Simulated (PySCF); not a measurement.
Gas-phase reaction: 4 F + CCl4 ⇌ CF4 + 4 Cl

Method: PySCF energies (xtb for GFN2) plus ideal-gas RRHO corrections (1 bar). Table values come from the NASA 1993 polynomials. † marks an energy on the PBE0/def2-TZVP geometry and frequencies; other levels use their own. 6-31G* has spherical d functions here. Open shells (unrestricted): F (multiplicity 2), Cl (multiplicity 2); the rest are closed-shell singlets. GFN2 has no spin-polarisation term. Spin-orbit splitting is ignored; it lowers the true energy and changes the entropy of F, Cl. B3LYP is the form with VWN-RPA correlation.

```tsv
level	ΔH°(298 K), kJ
table	-669.7
B3LYP/6-31G*	-784.1
B3LYP/def2-TZVP†	-704.5
BLYP/def2-TZVP†	…
GFN2-xTB	…
HF/def2-TZVP†	…
PBE0/def2-QZVP†	-654.3
PBE0/def2-TZVP	…
ωB97M-V/def2-TZVP†	-660.6
```

Fill in the missing entries.


- BLYP/def2-TZVP†, ΔH°(298 K), kJ: -728.8
- GFN2-xTB, ΔH°(298 K), kJ: -535.9
- HF/def2-TZVP†, ΔH°(298 K), kJ: -548.5
- PBE0/def2-TZVP, ΔH°(298 K), kJ: -653.9
